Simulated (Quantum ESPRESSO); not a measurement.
Quantum ESPRESSO 7.5, DFT, PBE, plane waves, SSSP 1.1.2 efficiency PBE: cubic fluorite HfO2, atoms displaced (Hf8O16), 24 atoms. Basis and mesh were picked for this test and aren't claimed converged.

| Item | Result |
|---|---|
| cell | 7.18, 7.18, 7.18 Å; 60, 60, 60° |
| distance to the nearest atom | 2.12 to 2.20 Å |
| task | scf |
| k mesh | 3×3×3 |
| ecutwfc | 45 Ry |
| ecutrho | 360 Ry |
| occupations | fixed |
| conv_thr | 2.4e-08 Ry |
| tprnfor | true |
| tstress | false |
| k-point pools (-nk) | 1 |
| diagonalization | david (default) |
| mixing_mode | plain (default) |
| mixing_beta | 0.7 (default) |
| mixing_ndim | 8 (default) |
| k-points computed | 14 |
| bands | 96 |
| electrons | 192 |
| G-vectors of the density | 203593 |
| FFT grid | 81×81×81 |

It runs on a single node (Intel Xeon 6 (Granite Rapids), 96 cores on 1 socket, 2 hardware threads a core, 3 L3 cache groups, 3 NUMA nodes).

Each time is the median wall time of two to five repeats, run one at a time on the otherwise empty machine; start-up is included. Processes are pinned to neighbouring cores unless said otherwise. The build: conda-forge: Open MPI 5.0, OpenMP, OpenBLAS 0.3.34 (pthreads), FFTW, ScaLAPACK, ELPA; another build can shift the numbers. Scratch files lie in a memory file system.

Ways to run it:
- 32 ranks
- 64 ranks
- 48 ranks
- 96 ranks

How does the memory of the whole job compare between these ways of running it?

Most: 96 ranks, 3.3 GiB; least: 32 ranks, 1.4 GiB (peak over all processes with shared segments and scratch files, sampled up to once a second, or the high-water mark of the largest process where that is more).

```
way       memory in all  wall time
--------  -------------  ---------
32 ranks        1.4 GiB       26 s
48 ranks        2.0 GiB       28 s
64 ranks        2.4 GiB       23 s
96 ranks        3.3 GiB       26 s
```
